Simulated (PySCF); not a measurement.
Gas-phase reaction: 2 SbH₃ ⇌ 2 Sb + 3 H₂

Method: PySCF energies plus ideal-gas RRHO corrections (1 bar). † marks an energy on the PBE0/def2-TZVP geometry and frequencies. CCSD(T) freezes the core. Open shells (unrestricted): Sb (multiplicity 4); the rest are closed-shell singlets. Sb: scalar-relativistic def2 core potential, no spin-orbit coupling. CCSD(T) isn't extrapolated to the basis-set limit.

CCSD(T)/def2-TZVPP† gives ΔH°(298 K) = 248 kJ.

### Question
What do ωB97X-V/def2-TZVP†, M06-2X/def2-TZVP†, PBE0/def2-SVP† give?

### Answer
ωB97X-V/def2-TZVP†: 334 kJ; M06-2X/def2-TZVP†: 114 kJ; PBE0/def2-SVP†: 289 kJ. For scale, ΔH°(298 K) is 248 kJ at this level, 279 kJ at ωB97M-V/def2-TZVP†, and runs from 16 to 466 kJ over the 18 levels computed.
